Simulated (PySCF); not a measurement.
Gas-phase reaction: 2 H₃SiPH₂ + 3 HPO₂ + H → 2 SiO(OH)₂ + 5 PH₂

Energies from PySCF, thermal terms from the rigid-rotor harmonic-oscillator model, ideal gas at 1 bar. † marks an energy on the PBE0/def2-TZVP geometry and frequencies; other levels use their own. MP2 and CCSD(T) freeze the core. Open shells (unrestricted): H (multiplicity 2), PH₂ (multiplicity 2); the rest are closed-shell singlets. HPO₂, SiO(OH)₂, PH₂: computed as isolated molecules; such fragments, hydroxides, amides, oligomers or adducts are transient or little studied in the gas. MP2 isn't extrapolated to the basis-set limit; its ΔH°(298 K) is 72.7 kJ in def2-SVP and 150.7 kJ in def2-TZVPP. CCSD(T) isn't extrapolated to the basis-set limit; its ΔH°(298 K) is 50.9 kJ in def2-SVP and 114.0 kJ in def2-TZVPP. The harmonic model lacks anharmonicity and excited electronic states, which grow with temperature; levels with a mode under 35 cm⁻¹ are left out. Internal rotation in H₃SiPH₂, HPO₂, SiO(OH)₂ is treated as a harmonic vibration of one conformer, which makes the entropy rough.

```
level                ΔE electronic, kJ  ΔH°(298 K), kJ  ΔS°(298 K), J/K  ΔG°(800 K), kJ
-------------------  -----------------  --------------  ---------------  --------------
BLYP/def2-TZVP†                    142             142              188              -6
CCSD(T)/def2-SVP†                   51              51              188             -97
CCSD(T)/def2-TZVPP†                114             114              188             -34
M06-2X/def2-TZVP†                  117             117              188             -31
MP2/def2-SVP†                       73              73              188             -76
PBE0/def2-TZVP                     143             142              188              -6
ωB97M-V/def2-TZVP†                 193             192              188              44
```
ΔH° is lowest at CCSD(T)/def2-SVP† and highest at ωB97M-V/def2-TZVP†. No reference value is set beside these.
